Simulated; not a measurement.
Worked example: relaxation of cell and atoms of TiO₂ (P4_2/mnm, 6 atoms in the cell).

Method: PBE (plane waves, PAW).

The change in words: atoms on their sites; basis.ecutwfc: 30.9 Ry → 46.3 Ry; relax: default → cell and atoms. Reference geometry:
```
TiO2
1.0
    4.57623     0.00000     0.00000
    0.00000     4.57623     0.00000
    0.00000     0.00000     2.95112
Ti O
2 4
Direct
  0.00000   0.00000   0.01694
  0.50000   0.50000   0.50000
  0.30500   0.30500   0.00000
  0.80500   0.19500   0.50000
  0.19500   0.80500   0.50000
  0.69500   0.69500   0.00000
```

Reference input (self-consistent single point, DFT, PBE, plane waves, default PAW files): basis.ecutwfc = 30.9 Ry; kpoints.mp_grid.grid = 5 5 7; hamiltonian.xc = pbe; hamiltonian.pseudopotentials = {kind: paw} (the program's default PAW files); scf.occupations.method = fermi_dirac; scf.occupations.width = 0.0037 Ry. This run's input differs from it in these lines:

Input for the program:
```diff
@@ -6,3 +6,3 @@
   atoms:
-    - { symbol: Ti, position: [0.00000000, 0.00000000, 0.01694300] }
+    - { symbol: Ti, position: [0.00000000, 0.00000000, 0.00000000] }
     - { symbol: Ti, position: [0.50000000, 0.50000000, 0.50000000] }
@@ -13,3 +13,3 @@
 basis:
-  ecutwfc: 30.9 Ry
+  ecutwfc: 46.3 Ry
 kpoints:
@@ -21,2 +21,4 @@
   occupations: { method: fermi_dirac, width: 0.0037 Ry }
+relax:
+  cell: {}
 output:
```

Output, abridged:

```
   [... SCF lines of the steps left out ...]
relax step   1: F+E_penalty+E_count = -7277.28210568 eV  Δ(F+E_penalty+E_count) = +0.000e0 eV  max|allowed force component| = 1.053e-1 eV/Å  Δτ_max = 0.0000 Å  P = +7.653 GPa  Ω = 61.802 Å³  (6 SCF iters, dr2 threshold 1.00e-7 eV, accepted)
relax step   2: F+E_penalty+E_count = -7277.32598924 eV  Δ(F+E_penalty+E_count) = -4.388e-2 eV  max|allowed force component| = 2.648e-2 eV/Å  Δτ_max = 0.0039 Å  P = +2.233 GPa  Ω = 63.204 Å³  energy of the carried Pulay correction = -1.979e-4 eV  (6 [...]
   [... lines left out ...]
relax step   5: F+E_penalty+E_count = -7277.33100829 eV  Δ(F+E_penalty+E_count) = -9.763e-5 eV  max|allowed force component| = 3.951e-4 eV/Å  Δτ_max = 0.0008 Å  P = +0.009 GPa  Ω = 63.898 Å³  energy of the carried Pulay correction = -2.943e-4 eV  (4 [...]
relax step   6: F+E_penalty+E_count = -7277.33132977 eV  Δ(F+E_penalty+E_count) = -3.215e-4 eV  max|allowed force component| = 3.823e-4 eV/Å  Δτ_max = 0.0000 Å  P = +0.012 GPa  Ω = 63.898 Å³  stress off target by 2.73e-2 GPa  SCF on the basis [...]
basis re-selected at this cell: Δ(F+E_penalty+E_count) = -3.215e-4 eV, ΔP = +0.004 GPa vs the last step
the relaxation is at rest under the 16 symmetry operations that the run kept from its start: a minimum is not shown …
Free energy (F): -7277.331330 eV
Internal energy: -7277.331330 eV  (E = F + TS)
E sigma→0 (E₀):  -7277.331330 eV
Fermi energy:    9.661676 eV
--- Forces (eV/Å), atoms counted from 1 ---
  atom   1  Ti    -0.00000000    -0.00000000     0.00000000
  atom   2  Ti     0.00000000     0.00000000     0.00000000
   [... lines left out ...]
  cell:  # Å, volume = 63.8985 Å³
   [... lines left out ...]
    - { symbol: Ti, position: [0.5, 0.5, 0.49999999999999994] }
    - { symbol: O, position: [0.3051335257880172, 0.3051335257880172, 0.0] }
    - { symbol: O, position: [0.8051335257880173, 0.19486647421198283, 0.49999999999999994] }
    - { symbol: O, position: [0.19486647421198283, 0.8051335257880173, 0.49999999999999994] }
    - { symbol: O, position: [0.6948664742119829, 0.6948664742119829, 0.0] }
```

The run converged. 

Summary of the result:
```
Property                                                                                       Value
------------------------------------------------  --------------------------------------------------
Free energy E − TS (on the zero of these files)                                        -7277.3313 eV
Top of the valence band (on the code's own zero)                                             8.76 eV
Gap on the k-point mesh                                                                      1.86 eV
Pressure                                                                                    0.01 GPa
Final cell                                        a = b = 4.6429 Å, c = 2.9642 Å, α = β = γ = 90.00°
Final volume per atom                                                                       10.65 Å³
Relaxation steps                                                                                   6
```

The starting cell has typed, rounded lattice constants, without a prior relaxation at this level. Its lattice was rescaled by up to half a per cent. The relaxation keeps the symmetry of its start, so its end need not be a minimum. The program's pressure includes its estimate of the finite-basis (Pulay) stress.

Cost on one core of a shared machine: roughly 60 s.
